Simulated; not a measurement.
**How many bands does the GW gap of HfSeS (1T monolayer) need?**

Wanted: a G0W0 gap for HfSeS (1T monolayer) that is converged in bands and cutoff, or an estimate of the limit.

Program: an electronic-structure code. Level of theory: G0W0 on PBE, plane waves, PAW; PAW set soft_1. Results are calculated unless marked as measured.

### Step 1. The starting structure

The cell holds 3 atoms: 1 Hf, 1 S and 1 Se. Its edges and angles: a = 3.681 Å, b = 3.681 Å, c = 29.300 Å, α = 90.0°, β = 90.0°, γ = 120.0°. Vacuum lies along c.

As a file:

```cif
data_structure
_symmetry_space_group_name_H-M 'P 1'
_symmetry_Int_Tables_number 1
_cell_length_a 3.6814
_cell_length_b 3.6814
_cell_length_c 29.3000
_cell_angle_alpha 90.000
_cell_angle_beta 90.000
_cell_angle_gamma 120.000
_cell_volume 343.90
loop_
_atom_site_label
_atom_site_type_symbol
_atom_site_fract_x
_atom_site_fract_y
_atom_site_fract_z
_atom_site_occupancy
Hf1 Hf 0.00000 0.00000 0.50396 1
S2 S 0.33333 0.66667 0.55168 1
Se3 Se 0.66667 0.33333 0.44832 1
```

The structure was relaxed with PBE-D3(BJ). The runs that relaxed it are not among those shown. Spin-orbit coupling is left out unless a step names it. The Coulomb interaction is cut off across the vacuum.

### Step 2. 205 empty bands, screening to 41 eV

G0W0 replaces the xc potential by the self-energy, built once from these orbitals. Only a window of levels is corrected, while the sums run over the empty bands that the input names. This step takes PAW set soft_1 files.

Contents of input.yaml:

```yaml
crystal:
  lattice:
    - [3.6814480071, 0.0, 0.0]
    - [-1.8407240036, 3.1882274969, 0.0]
    - [0.0, 0.0, 29.3]
  atoms:
    - { symbol: Hf, position: [0.0, 0.0, 0.503956884] }
    - { symbol: S, position: [0.3333333333, 0.6666666667, 0.5516830086] }
    - { symbol: Se, position: [0.6666666667, 0.3333333333, 0.4483169914] }
  periodic: [true, true, false]
kpoints:
  mp_grid: { grid: [6, 6, 1] }
hamiltonian:
  xc: pbe
  pseudopotentials: { kind: paw, paw: { folder: soft_1 } }
scf:
  occupations: { method: fixed }
gw:
  n_empty_bands: 205
  ecut_chi: 41
  qp_bands: [v2, c2]
  qp_kpoints: band_edges
  screening: { model: contour_deformation }
```

Run with:

```
> dft run input.yaml --threads 4 --pin off --max-ram 17510MiB --backend cpu --events-out ev --progress --plain --runs-dir out
```

Numbers of over 12 decimals in the logs are rounded to 6 here.

Log:

```text
Engine: dft, aarch64-unknown-linux-gnu
Pseudopotentials: kind: paw
Pseudopotential: Hf, paw, valence charge 26, recommended cutoff 420 eV (normal), soft_1/Hf.paw
Pseudopotential: S, paw, valence charge 6, recommended cutoff 420 eV (normal), soft_1/S.paw
Pseudopotential: Se, paw, valence charge 16, recommended cutoff 420 eV (normal), soft_1/Se.paw
Functional definition: PBE
  parameter kappa = 0.804
  parameter beta = 0.066725
  exchange = pbe_x(kappa = kappa, mu = beta*pi^2/3)
  correlation = pbe_c(beta = beta)
Crystal: 3 atoms, lattice volume = 343.903 Å³
Basis set: ecut = 420 eV, 6733 PW (Γ)
Bands: 29, of which v1, the nominal top of the filled ones, is band 24 counted from 1 (23 counted from 0)
Symmetry: 6 space group operations
Space group: P3m1 (ITA 156), of the structure as read, at distance tolerance 7.0e-5 Å
k-points: 7 of 36 (time reversal used)
Non-local potential: Hf, projectors of the file, l = 0: 3, l = 1: 2, l = 2: 2, l = 3: 3
Non-local potential: S, projectors of the file, l = 0: 2, l = 1: 2, l = 2: 1
Non-local potential: Se, projectors of the file, l = 0: 2, l = 1: 2, l = 2: 3, l = 3: 1
PAW form: soft (Blöchl's): semilocal exchange-correlation on the pseudo side does not see the compensation charge
PAW one-centre angular grid: Hf, 590 points (default); XC on 64 Gauss nodes
PAW one-centre angular grid: S, 110 points (default); XC on 64 Gauss nodes
PAW one-centre angular grid: Se, 590 points (default); XC on 64 Gauss nodes
Initial density: superposition of atomic densities (neutral atoms: chi_scale 0, normalization atom)
Initial wavefunctions: pseudopotential atomic-orbital guess
Functional: x = pbe(κ = 0.804, μ = 0.219515), c = pbe(β = 0.066725)
SCF iter   1: F=—  HF=-22098.432789 eV  |F-HF|=—  |Δ(HF+E_count)|=         —  Δρ=2.15e-2  dr2=2.57e0  ethr=3.10e-3  ⟨swp⟩=6.7  Hψ=928  notcnv=0  defer=19
preconditioner: auto → Resta (q_TF=auto, 1.965 Å⁻¹)  ε∞=1.9  [insulator: Δε(μ)=1.525 eV  Ē_g=11.865 eV  n_scr=18 (ndim 8)  ℏωp=11.0 eV  f_vac=0.770  ε∞_Penn≈1.9  vacuum switching on, ρ_ref=1.0e-2 e/Å³]
SCF iter   2: F=—  HF=-22097.773677 eV  |F-HF|=—  |Δ(HF+E_count)|=   6.59e-1  Δρ=8.94e-3  dr2=4.18e-1  ethr=3.10e-3  ⟨swp⟩=4.9  Hψ=499  notcnv=0  defer=17
SCF iter   3: F=—  HF=-22097.711503 eV  |F-HF|=—  |Δ(HF+E_count)|=   6.22e-2  Δρ=5.00e-3  dr2=1.19e-1  ethr=8.71e-4  ⟨swp⟩=4.1  Hψ=412  notcnv=0  defer=21
SCF iter   4: F=—  HF=-22097.703077 eV  |F-HF|=—  |Δ(HF+E_count)|=   8.43e-3  Δρ=2.23e-3  dr2=4.75e-2  ethr=2.47e-4  ⟨swp⟩=4.0  Hψ=405  notcnv=0  defer=21
SCF iter   5: F=—  HF=-22097.703094 eV  |F-HF|=—  |Δ(HF+E_count)|=   1.70e-5  Δρ=1.36e-3  dr2=2.79e-2  ethr=9.90e-5  ⟨swp⟩=4.0  Hψ=312  notcnv=0  defer=21
SCF iter   6: F=—  HF=-22097.701078 eV  |F-HF|=—  |Δ(HF+E_count)|=   2.02e-3  Δρ=6.54e-4  dr2=5.91e-3  ethr=5.81e-5  ⟨swp⟩=2.6  Hψ=272  notcnv=0  defer=21
SCF iter   7: F=—  HF=-22097.700730 eV  |F-HF|=—  |Δ(HF+E_count)|=   3.47e-4  Δρ=1.67e-4  dr2=3.42e-4  ethr=1.23e-5  ⟨swp⟩=3.3  Hψ=305  notcnv=0  defer=21
SCF iter   8: F=—  HF=-22097.700777 eV  |F-HF|=—  |Δ(HF+E_count)|=   4.70e-5  Δρ=5.80e-5  dr2=8.45e-6  ethr=7.13e-7  ⟨swp⟩=2.6  Hψ=339  notcnv=0  defer=21
SCF iter   9: F=—  HF=-22097.700779 eV  |F-HF|=—  |Δ(HF+E_count)|=   1.78e-6  Δρ=3.72e-5  dr2=7.75e-6  ethr=1.76e-8  ⟨swp⟩=3.7  Hψ=489  notcnv=0  defer=20
SCF iter  10: F=—  HF=-22097.700777 eV  |F-HF|=—  |Δ(HF+E_count)|=   1.49e-6  Δρ=1.44e-5  dr2=1.82e-6  ethr=1.61e-8  ⟨swp⟩=2.3  Hψ=349  notcnv=0  defer=20
SCF iter  11: F=-22097.700777 eV  HF=-22097.700777 eV  |F-HF|=1.05e-7  |Δ(HF+E_count)|=   3.07e-7  Δρ=2.81e-6  dr2=8.20e-8  ethr=2.08e-10  ⟨swp⟩=17.4  Hψ=1349  notcnv=0
SCF 1 converged in 11 iterations: F = -22097.700777 eV  dr2 = 8.20e-8
  greatest PAW one-centre occupation: 1.000 electrons in one spin orbital (limit 2), on the Se atom at site 2 (counted from 0), in its partial waves of l = 2
NSCF: frozen V_eff on 7 k-points
G₀W₀ screening: q 1/7
[... further progress lines ...]
SCF converged after 11 iterations
Free energy (F): -22097.700777 eV
Harris-Foulkes:  -22097.700777 eV  (|F-HF|=1.05e-7)
Internal energy: -22097.700777 eV  (E = F + TS)
E sigma→0 (E₀):  -22097.700777 eV
Fermi energy:    -5.728730 eV
--- Per-component energies (eV) ---
  E_band       = -1306.129229
  E_kinetic    = 621.340152
  E_local      = -117451.946773  (includes V_loc(G=0)·N_el)
  E_nonlocal   = -259.476321
  E_hartree    = 58233.825781
  E_xc         = -440.155654
  E_vxc        = -427.299270  (∫ρ·V_xc dr)
  E_paw        = -10435.827868  (= ΣΔE_a)
  E_vpaw       = -256.372079  (= ΣTr[D̂ρ^β])
  E_aug_tail   = -0.000293  (compensation charges beyond the density's cutoff)
  E_ewald      = 47634.540199
  E_smearing   = -0.000000  (= −TS)
  E_closure    = -0.000000  (closes the sum)
  Σ components = -22097.700777   (vs F -22097.700777, Δ=0.00e0)
--- Band table (eV; the first three rows and the last of 7) ---
  k-point 0: bands = [... 20 lower, -8.6033, -6.9918, -5.7287, -5.7287, -4.1353, -4.1353, -3.5455, -1.1828, ... 1 higher]
  k-point 1: bands = [... 20 lower, -8.4911, -7.4132, -6.5714, -6.3595, -4.2904, -3.3511, -2.9827, -1.4449, ... 1 higher]
  k-point 2: bands = [... 20 lower, -8.5966, -8.4231, -6.9844, -6.8232, -4.8099, -2.5402, -2.3738, -0.6354, ... 1 higher]
  k-point 6: bands = [... 20 lower, -9.3027, -8.0345, -7.9180, -7.8257, -3.3942, -2.8256, -2.5691, -0.5238, ... 1 higher]
--- G₀W₀: contour deformation, 7 samples at zero and on the imaginary axis and 2 off it, 36 q-points, 205 empty bands' worth ---
  eigenvalues of the whole cell's RPA ε∞ on this k-mesh (on a slab, of 1 + 4πα/V) = 1.1625, 4.1055, 4.1055; static W/v taken at q = 0 is 0.461114
  gw.qp_kpoints: band_edges: 6 of 7 stored k-points solved, in 1 pass; an edge of the gap read off the rows below is read off those points alone
    valence top: of the k-points left out ik 5 came nearest to being solved in a further pass, in band 24 (counted from 1, as in the quasiparticle table): it holds the edge there only if its correction is more favourable than any solved in that band by at least 1.583 eV; those differ by 0.148 eV
    conduction bottom: of the k-points left out ik 5 came nearest to being solved in a further pass, in band 25 (counted from 1, as in the quasiparticle table): it holds the edge there only if its correction is more favourable than any solved in that band by at least 0.914 eV; those differ by 0.122 eV
    ik  band        ε_KS         Σx   Σc(E_QP)       V_xc       Z   E_QP_lin       E_QP  E_QP is
     0    23     -5.7287   -18.0829     1.7884   -16.1329  0.7247    -5.8913    -5.8903  root
     0    24     -5.7287   -18.0829     1.7884   -16.1329  0.7247    -5.8913    -5.8903  root
     0    25     -4.1353   -10.8320    -4.2301   -15.8933  0.7164    -3.2648    -3.3041  root
     0    26     -4.1353   -10.8320    -4.2301   -15.8933  0.7164    -3.2648    -3.3041  root
     1    23     -6.5714   -17.4073     2.2411   -14.8577  0.7107    -6.8842    -6.8799  root
     1    24     -6.3595   -17.5077     1.6980   -15.6148  0.7175    -6.5560    -6.5543  root
     1    25     -4.2904   -10.4658    -4.0143   -15.2620  0.7186    -3.4754    -3.5086  root
     1    26     -3.3511   -11.3267    -4.3371   -16.4989  0.7023    -2.4739    -2.5161  root
     2    23     -6.9844   -17.6188     2.3937   -14.9121  0.7014    -7.3021    -7.2973  root
     2    24     -6.8232   -17.7470     2.1001   -15.3753  0.7109    -7.0983    -7.0949  root
     2    25     -4.8099   -10.0736    -3.7066   -14.5025  0.7240    -4.0611    -4.0877  root
     2    26     -2.5402   -11.3571    -5.0089   -17.2572  0.6881    -1.6028    -1.6489  root
     3    23     -7.3728   -17.5645     2.5624   -14.6319  0.6941    -7.7501    -7.7429  root
     3    24     -6.8618   -17.9705     2.2811   -15.3915  0.7107    -7.1639    -7.1596  root
     3    25     -4.9844   -10.2387    -3.5389   -14.4870  0.7242    -4.2492    -4.2749  root
     3    26     -2.1920   -11.7336    -5.3632   -18.0391  0.6826    -1.1967    -1.2496  root
     4    23     -7.3486   -17.2996     2.0940   -14.9491  0.6969    -7.6087    -7.6052  root
     4    24     -6.6649   -17.8008     2.3352   -15.1745  0.7081    -6.9599    -6.9560  root
     4    25     -3.9130   -10.3643    -4.2307   -15.3737  0.7102    -3.0993    -3.1343  root
     4    26     -3.4901   -10.7051    -4.0038   -15.4793  0.7061    -2.6862    -2.7197  root
     6    23     -7.9180   -17.6653     2.8953   -14.3732  0.6842    -8.3233    -8.3148  root
     6    24     -7.8257   -17.8221     2.6268   -14.8859  0.6793    -8.1418    -8.1351  root
     6    25     -3.3942   -10.2343    -4.7079   -15.7594  0.7055    -2.5383    -2.5771  root
     6    26     -2.8256   -11.0292    -4.6100   -16.4793  0.6925    -1.9384    -1.9855  root
```

Wall time 70 s (4 threads of Arm Neoverse V1, shared host); peak memory 2 GiB; 4.5 min of CPU time.

The column dr2 measures how far the density is from self-consistency, as an energy; F and HF (Harris–Foulkes) agree once it is small.

This step gave:

* bands summed: 229
* plane waves in the screening matrix: 181
* q-points in the mesh: 36
* G0W0 gap on the mesh: 1.615 eV
* k of the valence top: 0, 0, 0
* k of the conduction bottom: 0, -0.5, 0
* starting gap on the mesh: 0.7444 eV
* Z at the valence top: 0.7247
* Z at the conduction bottom: 0.7242
* least direct G0W0 gap on the computed points: 2.586 eV

The gap on the mesh goes from 0.74 eV to 1.62 eV, a correction of +0.87 eV. Between the two edge states, bare exchange in place of the xc potential would open the gap by 6.20 eV, and correlation takes back 5.33 eV.

### Step 3. 507 empty bands, screening to 75 eV

Another rung: the empty bands reach about as high as the screening cutoff, so the two stay in balance.

Edit input.yaml of step 2 so:

```diff
@@ -17,5 +17,6 @@
   occupations: { method: fixed }
+  convergence: { dr2_threshold: 1.0e-10 }
 gw:
-  n_empty_bands: 205
-  ecut_chi: 41
+  n_empty_bands: 507
+  ecut_chi: 75.0
   qp_bands: [v2, c2]
```

Log:

```text
[...]
Crystal: 3 atoms, lattice volume = 343.903 Å³
Basis set: ecut = 420 eV, 6733 PW (Γ)
Bands: 29, of which v1, the nominal top of the filled ones, is band 24 counted from 1 (23 counted from 0)
[... 1 set-up line left out ...]
[...]
k-points: 7 of 36 (time reversal used)
[...]
SCF iter   1: F=—  HF=-22098.432789 eV  |F-HF|=—  |Δ(HF+E_count)|=         —  Δρ=2.15e-2  dr2=2.57e0  ethr=3.10e-3  ⟨swp⟩=6.7  Hψ=928  notcnv=0  defer=19
[...]
SCF iter  15: F=-22097.700777 eV  HF=-22097.700777 eV  |F-HF|=3.27e-11  |Δ(HF+E_count)|=  7.64e-11  Δρ=4.80e-8  dr2=1.45e-11  ethr=1.00e-12  ⟨swp⟩=18.6  Hψ=1089  notcnv=0
SCF 1 converged in 15 iterations: F = -22097.700777 eV  dr2 = 1.45e-11
[...]
NSCF: frozen V_eff on 7 k-points
G₀W₀ screening: q 1/7
[... further progress lines ...]
SCF converged after 15 iterations
Free energy (F): -22097.700777 eV
[...]
Internal energy: -22097.700777 eV  (E = F + TS)
E sigma→0 (E₀):  -22097.700777 eV
Fermi energy:    -5.728651 eV
[...]
--- Band table (eV; the first three rows and the last of 7) ---
  k-point 0: bands = [... 20 lower, -8.6033, -6.9917, -5.7287, -5.7287, -4.1352, -4.1352, -3.5454, -1.1828, ... 1 higher]
  k-point 1: bands = [... 20 lower, -8.4911, -7.4131, -6.5713, -6.3594, -4.2903, -3.3511, -2.9826, -1.4449, ... 1 higher]
  k-point 2: bands = [... 20 lower, -8.5965, -8.4231, -6.9843, -6.8231, -4.8099, -2.5401, -2.3737, -0.6353, ... 1 higher]
  k-point 6: bands = [... 20 lower, -9.3026, -8.0345, -7.9180, -7.8256, -3.3942, -2.8256, -2.5690, -0.5237, ... 1 higher]
[...]
0    23     -5.7287   -18.0830     1.4944   -16.1329  0.7175    -6.1931    -6.1842  root
     0    24     -5.7287   -18.0830     1.4944   -16.1329  0.7175    -6.1931    -6.1842  root
     0    25     -4.1352   -10.8320    -4.4538   -15.8932  0.7107    -3.5087    -3.5277  root
     0    26     -4.1352   -10.8320    -4.4538   -15.8932  0.7107    -3.5087    -3.5277  root
     1    23     -6.5713   -17.4073     1.9966   -14.8577  0.7037    -7.1400    -7.1244  root
     1    24     -6.3594   -17.5077     1.4306   -15.6148  0.7111    -6.8314    -6.8216  root
     1    25     -4.2903   -10.4658    -4.2301   -15.2619  0.7133    -3.7083    -3.7243  root
     1    26     -3.3511   -11.3267    -4.5800   -16.4989  0.6967    -2.7394    -2.7589  root
[...]
6    23     -7.9180   -17.6653     2.6852   -14.3732  0.6783    -8.5460    -8.5248  root
     6    24     -7.8256   -17.8221     2.4022   -14.8859  0.6724    -8.3807    -8.3596  root
     6    25     -3.3942   -10.2342    -4.9276   -15.7594  0.7011    -2.7773    -2.7966  root
     6    26     -2.8256   -11.0291    -4.8486   -16.4793  0.6862    -2.2016    -2.2240  root
```

Wall time 6.6 min (4 threads); peak memory 5.5 GiB.

This step gave:

| Item | Value |
| --- | --- |
| bands summed | 531 |
| plane waves in the screening matrix | 539 |
| q-points in the mesh | 36 |
| G0W0 gap on the mesh | 1.707 eV |
| k of the valence top | 0, 0, 0 |
| k of the conduction bottom | 0, -0.5, 0 |
| starting gap on the mesh | 0.7444 eV |
| Z at the valence top | 0.7175 |
| Z at the conduction bottom | 0.7191 |
| least direct G0W0 gap on the computed points | 2.656 eV |

Against the run with 6×6×1 mesh, 205 empty bands, screening to 41 eV, PAW set soft_1 files, the gap moves by +0.09 eV.

### Step 4. Side by side

Times are wall times on 4 threads of Arm Neoverse V1, shared host, good to a factor of about two.

```csv
mesh,files,frequency,bands summed,cutoff (eV),start (eV),G0W0 (eV),time,host memory (GiB)
6×6×1,PAW set soft_1,contour deformation,229,41,0.744,1.615,70 s,2.0
6×6×1,PAW set soft_1,contour deformation,531,75,0.744,1.707,6.6 min,5.5
```

How the two edges are built up, in eV (the quasiparticle level is the starting level plus Σx plus Σc less Vxc):

```csv
run,edge,start,Σx,Σc,Vxc,Z,QP
229 bands,valence top,-5.73,-18.08,1.79,-16.13,0.72,-5.89
229 bands,conduction bottom,-4.98,-10.24,-3.54,-14.49,0.72,-4.27
531 bands,valence top,-5.73,-18.08,1.49,-16.13,0.72,-6.18
531 bands,conduction bottom,-4.98,-10.24,-3.74,-14.49,0.72,-4.48
```

### Step 5. Outcome

| Quantity | Value |
| --- | --- |
| 229 bands, 41 eV | 1.615 eV |
| 531 bands, 75 eV | 1.707 eV |
| estimated limit in bands and cutoff | 1.78 eV |
| mesh and start | 6×6×1, PBE |

**Reading.** A line in one over the bands through the two rungs gives 1.78 eV, +0.07 eV from the top rung; with two points alone it is an unchecked estimate. The rungs stand 0.16 eV (229 bands) and 0.07 eV (531 bands) from it. From 229 to 531 bands the gap moves by +0.09 eV while the time grows 5.6-fold. Σc changes by −0.29 eV at the valence top and −0.20 eV at the conduction bottom, so the levels themselves move more than the gap between them. The mesh in the plane is coarse for a sheet; gap and any exciton binding can still move on denser ones. The many-body steps are scalar-relativistic: spin-orbit coupling is not in them.

[Paths, hosts, dates, memory and timing lines, banners, echoed tables and standing remarks are left out of the program output.]

[Logs are printed without paths, hosts, clocks, repeated set-up lines and the standing remarks that a program may print on its own settings, such as how far it seeks lower states.]

[Runs of the session that timed out or met a known fault of the program may be left out.]

[Cells called generated may have been cut or substituted from an entry of the Crystallography Open Database or the Materials Project.]

[Hosts, paths, dates, database ids (printed as entryN), source tags and the programs' standing remarks are cut or masked in the printed files.]
